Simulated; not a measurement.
# Quick settings and what they miss: TiAs (P1, 8 atoms in the cell)

Self-consistent single point.

```
TiAs
1.0
    3.64445     0.00000     0.00000
   -1.82222     3.15619     0.00000
    0.00000     0.00000    12.04348
Ti As
4 4
Direct
  0.34224   0.65916   0.11636
  0.67050   0.34121   0.88304
  0.66338   0.32860   0.62026
  0.33494   0.66858   0.38740
  0.98806   0.00189   0.99963
  0.00078   0.99677   0.50355
  0.33788   0.66336   0.74060
  0.66221   0.34043   0.24915
```

Method of the run: LDA (PW92), harder PAW files (source: dft) made with PBE (plane waves).

Base settings: basis.ecutwfc = 740 eV; kpoints.mp_grid.grid = 6 6 2; kpoints.mp_grid.shift = 0.5 0.5 0.5; hamiltonian.xc = lda; hamiltonian.pseudopotentials = {kind: paw, source: dft}; scf.occupations.method = fermi_dirac; scf.occupations.width = 0.136 eV.

Tight run (finer mesh or higher cutoff; not a proven limit): basis.ecutwfc: 740 eV → 1035 eV; kpoints.mp_grid.grid: 6 6 2 → 9 9 3; scf.convergence.dr2_threshold: default (1e-07 eV) → 1e-09 eV. It gave Fermi level (on the code's own zero) 13.25 eV; pressure -6.45 GPa; largest force (vector length) 1.308 eV/Å.

Quick runs, as changes from the base:
- A: the base itself
- B: basis.ecutwfc: 740 eV → 445 eV; kpoints.mp_grid.grid: 6 6 2 → 3 3 3
- C: basis.ecutwfc: 740 eV → 520 eV; kpoints.mp_grid.grid: 6 6 2 → 4 4 4; scf.occupations.width: 0.136 eV → 0.272 eV
- D: basis.ecutwfc: 740 eV → 370 eV; kpoints.mp_grid.grid: 6 6 2 → 4 4 4
- E: kpoints.mp_grid.grid: 6 6 2 → 4 4 4; scf.convergence.dr2_threshold: default (1e-07 eV) → 0.0001 eV

Energies are extrapolated to zero smearing width, which holds to low order in the width alone.

Dashes: time of B, C, D, under 30 s.

The count of work is k-points × plane waves × bands × iterations; it is no time. Core times come from one kind of shared machine and are given to one figure; runs under 30 s give none.

Pressures in the table are the program's without its Pulay estimate, at a fixed set of plane waves; the tight run's value above holds the estimate.

The starting cell comes from a database of computed structures (which also holds hypothetical and non-ambient phases and stackings), without a prior relaxation at this level. Its atoms were displaced at random from the sites of space group no. 194. Spin polarisation is off, so a magnetic state, if there is one, cannot be reached. In the base run, with a pressure of about -6 GPa the cell is away from its equilibrium volume at this level. In the base run, forces exceed 1 eV/Å.

| run | energy less tight (meV/atom) | pressure less tight (GPa) | largest miss in a force vector (eV/Å) | count of work / tight | core time / tight (rough) |
|---|---|---|---|---|---|
| A | 0.2 | 0.01 | 0.011 | 0.14 | 0.1 |
| B | 133.9 | -8.89 | 0.040 | 0.025 | – |
| C | 24.4 | -0.67 | 0.161 | 0.077 | – |
| D | 789.0 | -42.80 | 0.148 | 0.047 | – |
| E | -2.4 | -0.02 | 0.021 | 0.096 | 0.10 |

Among the runs at the tight run's level, the energy misses run from 0.2 to 789.0 meV/atom.

Left out of this page: 1 run of the series outside the window shown, repeating another row's setting, or not comparable.

Keys are those of the program.
